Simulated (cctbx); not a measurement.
# Accept or mend?

Cell a = 3.7690 Å, b = 19.7550 Å, c = 5.3192 Å, α = 90.00°, β = 133.27°, γ = 90.00°; space group P2_1/c (no. 14). The compound is ErAgP2.

Simulated single-crystal data (cctbx): Mo Kα, λ = 0.71073 Å, to d = 0.8 Å, 80 % of the full sphere, strongest reflection 40000 counts, noise from counting, a 1.5 % proportional error and a noise floor of 8 counts (s.d.); no absorption, and some extinction, which the refinements don't model.

An anisotropic refinement with weights 1/σ² prints:

```text
Rint 0.015, 589 unique reflections to 0.80 A
cycle     R1     wR2    GooF  max shift (A)
   1  0.5761  0.8880  40.974   0.15961
  12  0.2112  0.4539  20.942   0.00647
final R1 0.2113 wR2 0.4538 GooF 20.940  parameters 36  data/parameter 16.4
atom        x        y        z      Ueq    occ   su(xyz)  su(Uiso or U11)
Ag1    0.99721  0.61686  0.25305  -0.0176  1.000  0.00202  0.0019  NPD
Er1    0.50630  0.75187  0.26842   0.0361  1.000  0.00268  0.0030
P1     0.02539  0.85218  0.31743   0.1321  1.000  0.01521  0.0192  NPD
P2     0.49457  0.50065  0.23244   0.0095  1.000  0.01177  0.0075  NPD
difference map: max 37.36 min -25.17 rms 3.87
Q1    0.0031  0.1184  0.2485    4   37.82  0.03 A from Ag1
Q2    0.9916  0.1729  0.7343    4   25.79  0.55 A from P1
Q3    0.5075  0.2495  0.2329    4   18.58  0.07 A from Er1
Q4    0.4036  0.5066  0.2344    4   14.10  0.37 A from P2
Q5    0.4073  0.9974  0.2201    4   12.08  0.28 A from P2
Q6    0.4918  0.1937  0.2476    4    8.78  1.15 A from Er1
```

**Question.** Can this result stand? If not, what is the likely fault?

Mend it. The fault: elements exchanged: Er1 is Ag and Ag1 is Er. Against the right model at the same level, R1 goes from 0.0101 to 0.2113 and GooF from 1.00 to 20.94, P1 takes U = 0.13 Å², U of Ag1 shrinks from 0.0080 to -0.0176 Å², U of Er1 swells from 0.0107 to 0.0361 Å², the top difference peak, 37.8 e/Å³, lies on Ag1, a hole of -25.2 e/Å³ opens and Ag1, P1 and P2 go non-positive-definite. Er1 has 21 electrons too many and its U swells to shed them, as expected; Ag1 has 21 electrons too few and its U shrinks to make up, as expected. The fit had not settled when the cycles ran out.

The compound is ErAgP2. The right model at the same level gives:

```text
Rint 0.015, 589 unique reflections to 0.80 A
cycle     R1     wR2    GooF  max shift (A)
   1  0.0258  0.0589   2.719   0.00546
   4  0.0102  0.0216   0.997   0.00028
final R1 0.0101 wR2 0.0216 GooF 0.997  parameters 36  data/parameter 16.4
atom        x        y        z      Ueq    occ   su(xyz)  su(Uiso or U11)
Er1    0.99734  0.61710  0.25373   0.0080  1.000  0.00007  0.0001
Ag1    0.50553  0.75119  0.26934   0.0107  1.000  0.00011  0.0001
P1     0.01034  0.83033  0.26733   0.0134  1.000  0.00046  0.0004
P2     0.48133  0.50064  0.21714   0.0161  1.000  0.00059  0.0005
difference map: max 1.01 min -0.83 rms 0.23
Q1    0.2311  0.2166  0.4093    4    1.08  1.41 A from Ag1
Q2    0.3631  0.6658  0.6409    4    0.79  1.72 A from Ag1
Q3    0.2510  0.5532  0.0597    4    0.75  1.24 A from P2
Q4    0.1749  0.6867  0.3012    4    0.69  1.47 A from Er1
Q5    0.4103  0.0738  0.7435    4    0.68  1.52 A from P2
Q6    0.0080  0.0653  0.9552    4    0.68  1.87 A from Er1
```

This is a model crystal, built by substitution and not relaxed, with assumed displacement parameters.

Wall times of the underlying runs (cctbx, ErAgP2), all on 1 thread of Arm Neoverse V2, shared host:

| run | wall time |
| --- | --- |
| refinement | 0.47 s |
| refinement (altered settings) | 0.8 s |

[Middle refinement cycles are left out of these outputs.]

[Logs are printed without paths, hosts, clocks, repeated set-up lines and the standing remarks that a program may print on its own settings, such as how far it seeks lower states.]
